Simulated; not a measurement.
**Changed inputs in constrained RPA: K2VCl6 (started from the K2PtCl6 type) (Fm-3m)**

What does U in K2VCl6 (started from the K2PtCl6 type) (Fm-3m) depend on besides the window?

Main program and level: unnamed code; constrained RPA on LDA, plane waves, PAW.

Most raw output is cut from this account.

The structure was built from a prototype and need not be the compound's stable phase.

**1. The starting structure**

It takes space group Fm-3m (No. 225, cubic). Conventional cell: a = 9.306 Å, b = 9.306 Å, c = 9.306 Å, α = 90.00°, β = 90.00°, γ = 90.00°. Nearest to K lie 12 Cl at 3.29 Å. Nearest to V lie 6 Cl at 2.27 Å. Nearest to Cl lie 1 V at 2.27 Å and 4 K at 3.29 Å. Farther neighbours and most contacts between anions are not listed.

The structure was relaxed with LDA. The structure type comes from a generator and need not be one that this composition takes. The structure was generated from a model, not taken from a measurement. The runs that relaxed it are not among those shown. The program's search for lower electronic states was switched off, so nothing shows that the state found is the lowest. The default PAW set here is soft_2. Its files were made with PBE.

**2. Base: V t2g, bands v1 to c2, 2×2×2 mesh, medium accuracy**

Constrained RPA screens the interaction with every transition except those inside the target bands, which a later many-body model would treat itself.

File input.yaml:

```yaml
crystal:
  lattice:
    - [4.6528405, 0.0, 4.6528405]
    - [4.6528405, 4.6528405, 0.0]
    - [0.0, 4.6528405, 4.6528405]
  atoms:
    - { symbol: K, position: [0.25, 0.25, 0.25] }
    - { symbol: K, position: [0.75, 0.75, 0.75] }
    - { symbol: V, position: [0.0, 0.0, 0.0] }
    - { symbol: Cl, position: [0.2438982656, 0.2438982656, 0.7561017344] }
    - { symbol: Cl, position: [0.7561017344, 0.7561017344, 0.2438982656] }
    - { symbol: Cl, position: [0.2438982656, 0.7561017344, 0.2438982656] }
    - { symbol: Cl, position: [0.7561017344, 0.2438982656, 0.7561017344] }
    - { symbol: Cl, position: [0.7561017344, 0.2438982656, 0.2438982656] }
    - { symbol: Cl, position: [0.2438982656, 0.7561017344, 0.7561017344] }
kpoints:
  mp_grid: { grid: [4, 4, 4] }
hamiltonian:
  xc: lda
scf:
  occupations: { method: gaussian, width: 0.08 }
  n_extra_bands: 19
  max_iter: 150
  lower_state_search: "off"
output:
  crpa:
    kmesh: [2, 2, 2]
    target_bands: [v1, c2]
    projections: [{ species: V, l: d, shell: 3, orbitals: [dxz, dyz, dxy] }]
  local_orbitals:
    kmesh: [4, 4, 4]
    orbitals: [{ species: V, l: d, shell: 3, orbitals: [dxz, dyz, dxy] }]
    window: { bands: [v1, c2] }
    seedname: lo
```

Command:

```
dft run input.yaml --threads 4 --pin off --max-ram 14745MiB --backend cpu --events-out ev --progress --plain --runs-dir out
```

Elapsed: 19 s, on 4 threads of Arm Neoverse V1, shared host; peak memory 0.9 GiB.

This step gave:

```yaml
u: 3.336 eV
u_prime_inter_orbital: 2.530 eV
j: 0.3724 eV
bare_v: 15.19 eV
bare_j: 0.5174 eV
stated_bound_on_u: 0.008747 eV
u_over_bare_v: 0.2196
electrons_in_the_window: 1.000
head_of_the_constrained_inverse_dielectric_matrix: 0.1937
least_eigenvalue_of_the_projection_s_overlap: 0.7432
target_functions: 3
bands_in_the_sums: 78
r_m_s_miss_of_the_model_bands: 0.002199 eV
width_of_the_target_bands: 0.5651 eV
weight_of_the_projected_orbitals_in_the_window: 0.7780
```

On the V t2g shell, screening brings the on-site interaction from 15.2 eV down to U = 3.34 eV.

**3. Changed: 4×4×4 mesh**

input.yaml, as its differences from that of step 2:

```diff
@@ -26,9 +26,4 @@
   crpa:
-    kmesh: [2, 2, 2]
+    kmesh: [4, 4, 4]
     target_bands: [v1, c2]
     projections: [{ species: V, l: d, shell: 3, orbitals: [dxz, dyz, dxy] }]
-  local_orbitals:
-    kmesh: [4, 4, 4]
-    orbitals: [{ species: V, l: d, shell: 3, orbitals: [dxz, dyz, dxy] }]
-    window: { bands: [v1, c2] }
-    seedname: lo
```

The job ended after 3.1 min (4 threads; peak memory 1.2 GiB; 12 min of CPU time).

Numbers from this step:

```yaml
u: 3.211 eV
u_prime_inter_orbital: 2.430 eV
j: 0.3607 eV
bare_v: 14.88 eV
bare_j: 0.5072 eV
stated_bound_on_u: 0.008981 eV
u_over_bare_v: 0.2158
electrons_in_the_window: 1.000
head_of_the_constrained_inverse_dielectric_matrix: 0.2445
least_eigenvalue_of_the_projection_s_overlap: 0.7432
target_functions: 3
bands_in_the_sums: 78
width_of_the_target_bands: 0.5651 eV
weight_of_the_projected_orbitals_in_the_window: 0.7780
```

On the V t2g shell, screening brings the on-site interaction from 14.9 eV down to U = 3.21 eV.

**4. Changed: smooth pair densities**

input.yaml, as its differences from that of step 3:

```diff
@@ -26,4 +26,5 @@
   crpa:
-    kmesh: [4, 4, 4]
+    kmesh: [2, 2, 2]
     target_bands: [v1, c2]
     projections: [{ species: V, l: d, shell: 3, orbitals: [dxz, dyz, dxy] }]
+    pair_densities: pseudo
```

Run time: 14 s. Hardware: 4 threads; peak memory 0.78 GiB.

Numbers from this step:

```
U                                                 : 3.354 eV
U prime (inter-orbital)                           : 2.524 eV
J                                                 : 0.3835 eV
bare V                                            : 15.19 eV
bare J                                            : 0.5174 eV
stated bound on U                                 : 0.01278 eV
U over bare V                                     : 0.2208
electrons in the window                           : 1.000
head of the constrained inverse dielectric matrix : 0.1938
least eigenvalue of the projection's overlap      : 0.7432
target functions                                  : 3
bands in the sums                                 : 78
width of the target bands                         : 0.5651 eV
weight of the projected orbitals in the window    : 0.7780
```

On the V t2g shell, screening brings the on-site interaction from 15.2 eV down to U = 3.35 eV.

**5. Changed: accuracy high**

input.yaml, as its differences from that of step 4:

```diff
@@ -29,2 +29,2 @@
     projections: [{ species: V, l: d, shell: 3, orbitals: [dxz, dyz, dxy] }]
-    pair_densities: pseudo
+    accuracy: high
```

The job ended after 28 s (4 threads; peak memory 0.97 GiB).

This step gave:

* U: 3.337 eV
* U prime (inter-orbital): 2.531 eV
* J: 0.3726 eV
* bare V: 15.19 eV
* bare J: 0.5174 eV
* stated bound on U: 4.05e-4 eV
* U over bare V: 0.2197
* electrons in the window: 1.000
* head of the constrained inverse dielectric matrix: 0.1938
* least eigenvalue of the projection's overlap: 0.7432
* target functions: 3
* bands in the sums: 78
* width of the target bands: 0.5651 eV
* weight of the projected orbitals in the window: 0.7780

On the V t2g shell, screening brings the on-site interaction from 15.2 eV down to U = 3.34 eV.

**6. Changed: orbitals of another atom**

input.yaml, as its differences from that of step 5:

```diff
@@ -28,3 +28,2 @@
     target_bands: [v1, c2]
-    projections: [{ species: V, l: d, shell: 3, orbitals: [dxz, dyz, dxy] }]
-    accuracy: high
+    projections: [{ species: Cl, l: p }]
```

Wall time 0.1 s (4 threads); peak memory 0.092 GiB.

The run ended with an error.

The program's message: “Error: invalid value for `output.crpa.projections`: 18 orbital(s) selected but the target window spans 3 band(s); name one orbital per band of it”

The fault put into this input: trial orbitals that do not match the target bands.

**7. Changed: r2SCAN**

This step: constrained RPA on r2SCAN, plane waves, PAW.

input.yaml, as its differences from that of step 6:

```diff
@@ -18,3 +18,3 @@
 hamiltonian:
-  xc: lda
+  xc: r2scan
 scf:
@@ -28,2 +28,2 @@
     target_bands: [v1, c2]
-    projections: [{ species: Cl, l: p }]
+    projections: [{ species: V, l: d, shell: 3, orbitals: [dxz, dyz, dxy] }]
```

It took 28 s on 4 threads; peak memory 1.3 GiB.

Numbers from this step:

```yaml
u: 3.822 eV
u_prime_inter_orbital: 2.958 eV
j: 0.4021 eV
bare_v: 15.82 eV
bare_j: 0.5505 eV
stated_bound_on_u: 0.008691 eV
u_over_bare_v: 0.2416
electrons_in_the_window: 1.000
head_of_the_constrained_inverse_dielectric_matrix: 0.2410
least_eigenvalue_of_the_projection_s_overlap: 0.7646
target_functions: 3
bands_in_the_sums: 78
width_of_the_target_bands: 0.5083 eV
weight_of_the_projected_orbitals_in_the_window: 0.7971
```

On the V t2g shell, screening brings the on-site interaction from 15.8 eV down to U = 3.82 eV.

**8. Changed: volume -3 %**

This step: constrained RPA on LDA, plane waves, PAW.

The cell differs from the one that the last finished run ended in (a 6.580 → 6.514 Å, b 6.580 → 6.514 Å, c 6.580 → 6.514 Å).

input.yaml, as its differences from that of step 7:

```diff
@@ -2,5 +2,5 @@
   lattice:
-    - [4.6528405, 0.0, 4.6528405]
-    - [4.6528405, 4.6528405, 0.0]
-    - [0.0, 4.6528405, 4.6528405]
+    - [4.6058388976, 0.0, 4.6058388976]
+    - [4.6058388976, 4.6058388976, 0.0]
+    - [0.0, 4.6058388976, 4.6058388976]
   atoms:
@@ -18,3 +18,3 @@
 hamiltonian:
-  xc: r2scan
+  xc: lda
 scf:
@@ -29 +29,6 @@
     projections: [{ species: V, l: d, shell: 3, orbitals: [dxz, dyz, dxy] }]
+  local_orbitals:
+    kmesh: [4, 4, 4]
+    orbitals: [{ species: V, l: d, shell: 3, orbitals: [dxz, dyz, dxy] }]
+    window: { bands: [v1, c2] }
+    seedname: lo
```

The job ended after 18 s (4 threads; peak memory 0.89 GiB; 67 s of CPU time).

Numbers from this step:

* U: 3.313 eV
* U prime (inter-orbital): 2.514 eV
* J: 0.3688 eV
* bare V: 15.07 eV
* bare J: 0.5110 eV
* stated bound on U: 0.008590 eV
* U over bare V: 0.2198
* electrons in the window: 1.0000
* head of the constrained inverse dielectric matrix: 0.1878
* least eigenvalue of the projection's overlap: 0.7394
* target functions: 3
* bands in the sums: 78
* r.m.s. miss of the model bands: 0.002508 eV
* width of the target bands: 0.6124 eV
* weight of the projected orbitals in the window: 0.7731

On the V t2g shell, screening brings the on-site interaction from 15.1 eV down to U = 3.31 eV.

**9. Side by side**

Times are wall times on 4 threads of Arm Neoverse V1, shared host, good to a factor of about two.

```
                  run  bare V (eV)  U (eV)  J (eV)  bound on U (eV)  width (eV)     time
        target window        15.19   3.336   0.372           0.0087        0.57     19 s
           4×4×4 mesh        14.88   3.211   0.361           0.0090        0.57  3.1 min
smooth pair densities        15.19   3.354   0.383           0.0128        0.57     14 s
        accuracy high        15.19   3.337   0.373           0.0004        0.57     28 s
               r2SCAN        15.82   3.822   0.402           0.0087        0.51     28 s
          volume -3 %        15.07   3.313   0.369           0.0086        0.61     18 s
```

**10. Summary of results**

| Property | Result |
| --- | --- |
| target window | U 3.34 eV, J 0.37 eV |
| 4×4×4 mesh | U 3.21 eV, J 0.36 eV |
| smooth pair densities | U 3.35 eV, J 0.38 eV |
| accuracy high | U 3.34 eV, J 0.37 eV |
| r2SCAN | U 3.82 eV, J 0.40 eV |
| volume -3 % | U 3.31 eV, J 0.37 eV |

In words: 4×4×4 mesh moves U by −0.12 eV at 9.7 times the time. Smooth pair densities moves U by +0.02 eV (within the solver's bounds, for the mean over orbitals). Accuracy high moves U by +0.002 eV (within the solver's bounds, for the mean over orbitals). r2SCAN moves U by +0.49 eV. Volume -3 % moves U by −0.02 eV. The printed bound covers the solver alone, not the mesh. The parent state is non-magnetic and the interaction static (zero frequency); U depends on the window and the orbitals, so it belongs to this model alone. Coarse meshes can leave U off its limit, most where the target bands are metallic.

[Paths, hosts, dates, memory and timing lines, banners, echoed tables and standing remarks are left out of the program output.]

[Logs are printed without paths, hosts, clocks, repeated set-up lines and the standing remarks that a program may print on its own settings, such as how far it seeks lower states.]

[Runs of the session that timed out or met a known fault of the program may be left out.]

[Hosts, paths, dates, database ids (printed as entryN), source tags and the programs' standing remarks are cut or masked in the printed files.]
